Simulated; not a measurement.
# CuSe2O5: parallel and opposed starts, part 2 of 2

Aim: find out whether CuSe2O5 carries moments, and which collinear order costs least.

Plane-wave spin-polarised DFT; first run at PBEsol with U = 6 eV on Cu d; each input names its own settings.

So far, largest site moment (μB): step 2 (run 1 (ferro ++)) 0.628; step 3 (order 2, typed as antiferro +−) 0.605; step 4 (run 3 (antiferro q=(0,1/2,0) +−+−)) 0.628; step 5 (run 4 (antiferro q=(0,0,1/2) +−+−)) 0.616; step 6 (order 5, typed as antiferro q=(0,1/2,1/2) +−+−) 0.616.

### Step 7. Start 6: ferro ++

The same order again, its shells started from the orbital state of the lowest run.

input.yaml

```yaml
crystal:
  lattice:
    - [6.19345, -2.43495, 0.0]
    - [6.19345, 2.43495, 0.0]
    - [-2.9876642322, 0.0, 7.4122284993]
  atoms:
    - { symbol: Cu, position: [0.5, 0.5, 0.5], spin: 1.0 }
    - { symbol: Cu, position: [0.5, 0.5, 0.0], spin: 1.0 }
    - { symbol: Se, position: [0.0754, 0.2044, 0.82983] }
    - { symbol: Se, position: [0.7956, 0.9246, 0.67017] }
    - { symbol: Se, position: [0.9246, 0.7956, 0.17017] }
    - { symbol: Se, position: [0.2044, 0.0754, 0.32983] }
    - { symbol: O, position: [0.118, 0.882, 0.75] }
    - { symbol: O, position: [0.882, 0.118, 0.25] }
    - { symbol: O, position: [0.8503, 0.4009, 0.6593] }
    - { symbol: O, position: [0.5991, 0.1497, 0.8407] }
    - { symbol: O, position: [0.1497, 0.5991, 0.3407] }
    - { symbol: O, position: [0.4009, 0.8503, 0.1593] }
    - { symbol: O, position: [0.8537, 0.3987, 0.9874] }
    - { symbol: O, position: [0.6013, 0.1463, 0.5126] }
    - { symbol: O, position: [0.1463, 0.6013, 0.0126] }
    - { symbol: O, position: [0.3987, 0.8537, 0.4874] }
magnetization:
  spin_polarized: true
kpoints:
  mp_grid: { grid: [8, 8, 4] }
hamiltonian:
  xc: pbesol
  hubbard:
    occupation_matrices:
      a0_more:
        matrix:
          - [0.9942, -0.0009, 0.0018, 0.0021, 0.0037]
          - [-0.0009, 0.9923, 0.0045, 0.0014, -0.0021]
          - [0.0018, 0.0045, 0.9925, -0.0005, 0.0015]
          - [0.0021, 0.0014, -0.0005, 0.995, -0.0019]
          - [0.0037, -0.0021, 0.0015, -0.0019, 0.9898]
      a0_less:
        matrix:
          - [0.9283, 0.0768, -0.0582, 0.0402, 0.1491]
          - [0.0768, 0.8996, 0.0764, -0.0434, -0.174]
          - [-0.0582, 0.0764, 0.9368, 0.0342, 0.1343]
          - [0.0402, -0.0434, 0.0342, 0.973, -0.0858]
          - [0.1491, -0.174, 0.1343, -0.0858, 0.6698]
      a1_more:
        matrix:
          - [0.9942, -0.0009, -0.0018, 0.0021, -0.0037]
          - [-0.0009, 0.9923, -0.0045, 0.0014, 0.0021]
          - [-0.0018, -0.0045, 0.9925, 0.0005, 0.0015]
          - [0.0021, 0.0014, 0.0005, 0.995, 0.0019]
          - [-0.0037, 0.0021, 0.0015, 0.0019, 0.9898]
      a1_less:
        matrix:
          - [0.9283, 0.0768, 0.0582, 0.0402, -0.1491]
          - [0.0768, 0.8996, -0.0764, -0.0434, 0.174]
          - [0.0582, -0.0764, 0.9368, -0.0342, 0.1343]
          - [0.0402, -0.0434, -0.0342, 0.973, 0.0858]
          - [-0.1491, 0.174, 0.1343, 0.0858, 0.6698]
    sites:
      - { site: 0, l: d, u_eff: 6.0, starting_ns: [{ spin: up, occupation_matrix: a0_more }, { spin: down, occupation_matrix: a0_less }] }
      - { site: 1, l: d, u_eff: 6.0, starting_ns: [{ spin: up, occupation_matrix: a1_more }, { spin: down, occupation_matrix: a1_less }] }
    projectors: ortho-atomic
scf:
  occupations: { method: fermi_dirac, width: 0.05 }
  lower_state_search: "off"
checkpoint:
  write: ground.run
  compress: false
  write_wavefunctions: false
  write_every: 100000
```

The run is started by

```sh
> dft run input.yaml --threads 32 --pin off --max-ram 92160MiB --backend cuda --events-out ev --progress --plain --runs-dir out --max-vram 78GiB
```

Run time: 5.3 s. Hardware: 1 × NVIDIA GB200 with 32 threads of Arm Neoverse V2, shared host; peak memory 1.5 GiB; 71 s of CPU time.

The run ends ferromagnetic, with moments up to 0.628 μB.

It ends on the same state as the earlier run of this order.

### Step 8. Energies of the orders

Lowest of the starts tried; no proof of the ground state. The states reached:

| typed order | final state | order kept | energy over the lowest (meV an atom) | energy (meV a magnetic atom) | largest moment (μB) | net moment (μB a cell) | atoms |
| --- | --- | --- | --- | --- | --- | --- | --- |
| antiferro +- | antiferromagnetic | yes | 0 | 0 | 0.605 | 0 | 16 |
| antiferro q=(0,1/2,1/2) +-+- | antiferromagnetic | yes | 1.462 | 11.69 | 0.616 | 0 | 32 |
| antiferro q=(0,0,1/2) +-+- | antiferromagnetic | yes | 1.584 | 12.67 | 0.616 | 0 | 32 |
| antiferro q=(0,1/2,0) +-+- | antiferromagnetic | yes | 3.11 | 24.88 | 0.628 | 0 | 32 |
| ferro ++ | ferromagnetic | yes | 3.307 | 26.45 | 0.628 | 2 | 16 |

### Step 9. Do the couplings give these energies?

Couplings from a run on the lowest state (constrained moments), for some of the shells:

| pair | distance (Å) | mean J (meV) | range within the shell (meV) |
| --- | --- | --- | --- |
| Cu–Cu | 4.00 | -5.97 | 0 |
| Cu–Cu | 4.87 | 0.0131 | 0 |
| Cu–Cu | 6.30 | -0.0198 | 0 |
| Cu–Cu | 6.46 | -0.00902 | 0 |
| Cu–Cu | 6.65 | -0.245 | 0.49 |
| Cu–Cu | 7.99 | 0.116 | 0 |
| Cu–Cu | 8.43 | -0.00629 | 0.0063 |
| Cu–Cu | 8.87 | 0.00881 | 0 |

With E = −Σ J e·e over ordered pairs, summed pair by pair out to 11.51 Å, the orders cost (meV a magnetic atom):

| typed order | self-consistent | from the couplings |
| --- | --- | --- |
| antiferro +- | 0.0 | 0.0 |
| antiferro q=(0,1/2,1/2) +-+- | 11.7 | 11.5 |
| antiferro q=(0,0,1/2) +-+- | 12.7 | 12.3 |
| antiferro q=(0,1/2,0) +-+- | 24.9 | 22.9 |
| ferro ++ | 26.5 | 24.0 |

### Step 10. Summary of results

- lowest state found: antiferromagnetic (typed antiferro +−)
- largest site moment in that state: 0.605 μB
- net moment a cell in that state: 0 μB
- next state: antiferromagnetic, 11.7 meV a magnetic atom higher

What this shows: Of the runs that finished, the antiferromagnetic state from the start «antiferro +−» lies lowest, with moments up to 0.605 μB, 12 meV a magnetic atom below the next, another antiferromagnetic state. The moments on Cu change by no more than 4 % between the orders, so they keep their size. A coupling run on the lowest state with moments reads a negative rotation (-4.1 meV a cell at q = (-0.50, -0.50, 0.00) of its cell, a point of a coarse mesh), so another order, collinear or not, may lie lower; for orders in the ranking the self-consistent energies outweigh this reading. The couplings rank the orders as the self-consistent runs do; the largest miss is 2.41 meV, on an order at 26.5 meV.

To bear in mind: The k meshes of the cells are not all equivalent, which blurs small differences. Only the starts of this study were tried, which is no proof of the ground state: further patterns and wavevectors are not in the ranking. Computed site moments are spin alone, inside a sphere; measured ones hold the orbital part as well. The cell is a database entry; whether it is the phase that this substance takes at low temperature was not checked, so the results belong to this structure alone. The program's own search for lower states was off in the run that this rests on.

Comparison with the measured values:

```
        quantity  measured  PBEsol with U = 6 eV on Cu d
moment (Cu) (μB)      0.52                0.61 (+16.4 %)
```

Measured values from arxiv:1302.0719 (2013).

Verdict: The moment is off by +16.4 %. No cell relaxation is part of this session.

[Logs and program files are shortened in this print: banners, set-up blocks, solver, clock and traceback lines can be left out without a mark of their own.]

[Logs are printed without paths, hosts, clocks, repeated set-up lines and the standing remarks that a program may print on its own settings, such as how far it seeks lower states.]

[Hosts, paths, dates, database ids (printed as entryN), source tags and the programs' standing remarks are cut or masked in the printed files.]

[Where a cell is said to come from a database of computed structures, the database is the Materials Project.]
